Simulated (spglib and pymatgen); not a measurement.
## Dy₃(SiNi₃)₂ in Im-3m

```cif
data_Dy12Ni24Si8
_chemical_formula_sum 'Dy12 Si8 Ni24'
_space_group_name_H-M_alt 'Im-3m'
_space_group_IT_number 229
_space_group_name_Hall '-I 4 2 3'
_cell_length_a 8.70020
_cell_length_b 8.70020
_cell_length_c 8.70020
_cell_angle_alpha 90.000
_cell_angle_beta 90.000
_cell_angle_gamma 90.000
loop_
_atom_site_label
_atom_site_type_symbol
_atom_site_symmetry_multiplicity
_atom_site_Wyckoff_symbol
_atom_site_fract_x
_atom_site_fract_y
_atom_site_fract_z
_atom_site_occupancy
Dy1 Dy 12 e 0.00000 0.00000 0.28707 1
Si1 Si 8 c 0.25000 0.25000 0.25000 1
Ni1 Ni 24 h 0.00000 0.33051 0.33051 1
```

Question: Decompose the zone-centre vibrations into irreducible representations and say which are IR or Raman active.

Answer: Point group m-3m, 22 atoms in the primitive cell, 66 modes. Γ = 2A1g + A2g + 3Eg + 3T1g + 3T2g + 2A2u + 2Eu + 7T1u + 4T2u. Acoustic: T1u. IR active: 6T1u. Raman active: 2A1g + 3Eg + 3T2g. Silent: A2g + 3T1g + 2A2u + 2Eu + 4T2u. (Labels as in phonopy's character tables, standard setting.)

Coordinates from mp-1191905 of the Materials Project (computed, not measured). Analysis: spglib and pymatgen, 0.01 Å.
